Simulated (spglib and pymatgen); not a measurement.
# KSb in P2₁/c

Space group P2₁/c (No. 14); a = 7.227 Å, b = 6.999 Å, c = 13.488 Å, α = 90.00°, β = 115.04°, γ = 90.00°

```
atom  site  symmetry       x       y       z
----  ----  --------  ------  ------  ------
K       4e         1  0.7804  0.1006  0.1693
K       4e         1  0.2425  0.3335  0.0337
Sb      4e         1  0.3226  0.1005  0.2868
Sb      4e         1  0.3201  0.8344  0.1230
```

Question: Decompose the zone-centre vibrations into irreducible representations and say which are IR or Raman active.

Answer: Point group 2/m, 16 atoms in the primitive cell, 48 modes. Γ = 12Ag + 12Bg + 12Au + 12Bu. Acoustic: Au + 2Bu. IR active: 11Au + 10Bu. Raman active: 12Ag + 12Bg. Silent: none. (Labels as in phonopy's character tables, standard setting.)

Question: Can this crystal be polar, piezoelectric or chiral, and how many independent tensor components has it?

Answer: 
```
Item                                                                                                        Result
------------------------  ----------------------------------------------------------------------------------------
Point group                                                                                                    2/m
Centre of inversion                                                                                            yes
Chiral (Sohncke) group                                                                                          no
Spontaneous polarisation                                                                                 forbidden
Dielectric tensor                                                       4 independent; non-zero ε11, ε22, ε33, ε13
Piezoelectric tensor                                                                                      all zero
Elastic tensor            13 independent; non-zero C11, C12, C13, C15, C22, C23, C25, C33, C35, C44, C46, C55, C66
```

(Cartesian frame: b along y, a along x; Voigt indices.)

Coordinates from mp-1536 of the Materials Project (computed, not measured). (spglib and pymatgen; tolerance 0.01 Å.)
